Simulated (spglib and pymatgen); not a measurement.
Space group Pmmn, origin choice 1 (No. 59); a = 6.083 Å, b = 11.860 Å, c = 6.846 Å, α = β = γ = 90.00°

```tsv
atom	site	symmetry	x	y	z
Mo	4f	.m.	0.2274	0.0000	0.2543
Br	4e	m..	0.0000	0.1570	0.0970
Br	2a	mm2	0.0000	0.0000	0.5685
Br	2b	mm2	0.0000	0.5000	0.0431
Br	4e	m..	0.0000	0.3512	0.5979
```

Problem. Expand the sites to the full conventional cell.

Solution. 16 atoms, in fractional coordinates:

```csv
atom,x,y,z
Mo,0.2274,0.0000,0.2543
Mo,0.2726,0.5000,0.7457
Mo,0.7274,0.5000,0.7457
Mo,0.7726,0.0000,0.2543
Br,0.0000,0.1570,0.0970
Br,0.0000,0.8430,0.0970
Br,0.5000,0.3430,0.9030
Br,0.5000,0.6570,0.9030
Br,0.0000,0.0000,0.5685
Br,0.5000,0.5000,0.4315
Br,0.0000,0.5000,0.0431
Br,0.5000,0.0000,0.9569
Br,0.0000,0.3512,0.5979
Br,0.0000,0.6488,0.5979
Br,0.5000,0.1488,0.4021
Br,0.5000,0.8512,0.4021
```

The structure is the DFT-relaxed one (GGA, GGA+U or r2SCAN) of Materials Project entry mp-23312. Worked out with spglib and pymatgen to 0.01 Å.
